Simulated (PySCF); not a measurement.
Gas-phase reaction: 4 H2CSiH2 + CH4 = 2 Si2H6 + C5H8 (cyclic)

Computed with PySCF and rigid-rotor harmonic-oscillator thermochemistry at 1 bar. † marks an energy on the PBE0/def2-TZVP geometry and frequencies; other levels use their own. MP2 freezes the core. 6-31G* has spherical d functions here. All species are closed-shell singlets. H2CSiH2: computed as isolated molecules; such fragments, hydroxides, amides, oligomers or adducts are transient or little studied in the gas. MP2 isn't extrapolated to the basis-set limit; its ΔH°(298 K) is -560.0 kJ in def2-SVP and -521.0 kJ in def2-TZVPP. The harmonic model lacks anharmonicity and excited electronic states, which grow with temperature; levels with a mode under 35 cm⁻¹ are left out. Internal rotation in Si2H6 is treated as a harmonic vibration of one conformer, which makes the entropy rough.

| level | ΔE electronic, kJ | ΔH°(298 K), kJ | ΔS°(298 K), J/K | ΔG°(800 K), kJ |
|---|---|---|---|---|
| HF/6-31G* | -638 | -623 | -329 | -357 |
| HF/def2-TZVP† | -585 | -572 | -329 | -307 |
| MP2/def2-SVP† | -573 | -560 | -329 | -295 |
| r2SCAN/def2-TZVP† | -535 | -522 | -329 | -257 |
| ωB97M-V/def2-TZVP† | -541 | -528 | -329 | -264 |
| ωB97X-V/def2-TZVP† | -598 | -586 | -329 | -321 |
ΔH° is lowest at HF/6-31G* and highest at r2SCAN/def2-TZVP†. No reference value is set beside these.
